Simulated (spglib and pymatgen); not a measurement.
The cell below is in an arbitrary setting: basis, origin, orientation and order of atoms are not standard.

```
Nd2Si2PbS8
1.0
   11.44025     5.81072    -4.79751
   11.33976   -10.60319    -2.01321
   -4.77881    -9.28390    -0.25386
Nd Pb S Si
4 2 16 4
Direct
  0.52596   0.14920   0.55913
  0.40716   0.45860   0.94033
  0.59396   0.45950   0.62213
  0.32916   0.84190   0.85733
  0.53536   0.82780   0.56693
  0.39456   0.14820   0.92613
  0.72936   0.32260   0.56353
  0.07036   0.82510   0.78773
  0.87636   0.80580   0.11213
  0.15006   0.25340   0.36073
  0.23116   0.99470   0.44853
  0.44816   0.05180   0.30293
  0.83376   0.49410   0.66853
  0.13806   0.00940   0.84873
  0.23776   0.47470   0.25933
  0.70256   0.30970   0.03733
  0.46196   0.26300   0.19773
  0.12816   0.46180   0.48293
  0.67216   0.50750   0.19373
  0.80576   0.03440   0.13993
  0.73706   0.78940   0.27833
  0.21226   0.80180   0.25353
  0.97376   0.97300   0.77733
  0.50016   0.95980   0.80373
  0.46096   0.32310   0.72073
  0.92536   0.34090   0.68513
```

Question: Reduce this cell to its standard setting and name the space group.

Answer: Monoclinic, point group m, Pearson symbol mS52; the primitive cell holds 26 atoms. Sites, in one of the equivalent choices of origin:

Space group Cc (No. 9); a = 15.655 Å, b = 9.096 Å, c = 10.243 Å, α = 90.00°, β = 119.02°, γ = 90.00°

| atom | site | symmetry | x | y | z |
|---|---|---|---|---|---|
| Nd | 4a | 1 | 0.3435 | 0.5953 | 0.2481 |
| Nd | 4a | 1 | 0.0017 | 0.5588 | 0.2531 |
| Si | 4a | 1 | 0.0888 | 0.7411 | 0.0215 |
| Si | 4a | 1 | 0.4106 | 0.2566 | 0.4777 |
| Pb | 4a | 1 | 0.1610 | 0.0898 | 0.2497 |
| S | 4a | 1 | 0.0690 | 0.0450 | 0.4265 |
| S | 4a | 1 | 0.4439 | 0.1578 | 0.9465 |
| S | 4a | 1 | 0.1679 | 0.3941 | 0.4471 |
| S | 4a | 1 | 0.4104 | 0.5214 | 0.0455 |
| S | 4a | 1 | 0.0533 | 0.3348 | 0.0639 |
| S | 4a | 1 | 0.3385 | 0.1280 | 0.5706 |
| S | 4a | 1 | 0.1679 | 0.7336 | 0.2597 |
| S | 4a | 1 | 0.3437 | 0.2562 | 0.2400 |

The structure is the DFT-relaxed one (GGA, GGA+U or r2SCAN) of Materials Project entry mp-1220623. Worked out with spglib and pymatgen to 0.01 Å.
